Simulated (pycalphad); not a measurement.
All values are pycalphad results on the COST 507 light-alloy database (1999) (1 atm), not direct measurements. No gas phase is included, though pure Mg would boil below 1650 K. The database dates from 1999; later assessments differ in places, in temperatures and in the compounds included. Not assessed as a whole: an extrapolation from subsystems, which can miss ternary compounds. Kinetics are ignored, which matters at the lower temperatures.

Molar enthalpy of Cr-74.49Al-1.436Mg (wt.%) in equilibrium (SER reference):

```
T (K)  H (kJ/mol)                         phases
-----  ----------  -----------------------------
1650        49.61                         liquid
1550        46.29                         liquid
1450        42.99                         liquid
1400        41.35                         liquid
1350        39.72                         liquid
1250        23.35                 AL4CR + liquid
1150        14.68       AL11CR2 + AL4CR + liquid
1050        10.22       AL11CR2 + liquid + AL4CR
950          6.90               AL11CR2 + liquid
850          3.60     AL11CR2 + liquid + AL13CR2
750          0.30     AL11CR2 + AL13CR2 + liquid
700         -1.56      AL11CR2 + fcc + ALMG_BETA
650         -3.07  AL11CR2 + AL13CR2 + ALMG_BETA
550         -5.87  AL11CR2 + AL13CR2 + ALMG_BETA
450         -8.56  AL11CR2 + AL13CR2 + ALMG_BETA
350        -11.12  AL11CR2 + AL13CR2 + ALMG_BETA
```

Cooling from 1350 K to 700 K, across the freezing range, releases 41.3 kJ/mol, or 1360 J/g. The slope is 33 J/(mol K) in the liquid and 30 J/(mol K) just below the solidus, where it includes any heat of precipitation. Liquidus 1320 K, solidus 724 K. Changes were sought between steps of 50 K, so a narrower field can be missed.

Database names, with the compositions (at.%) that they take in these runs: AL4CR: Al 80 Cr 20; AL11CR2: Al 85 Cr 15; AL13CR2: Al 87 Cr 13; ALMG_BETA: Al 61 Mg 39.
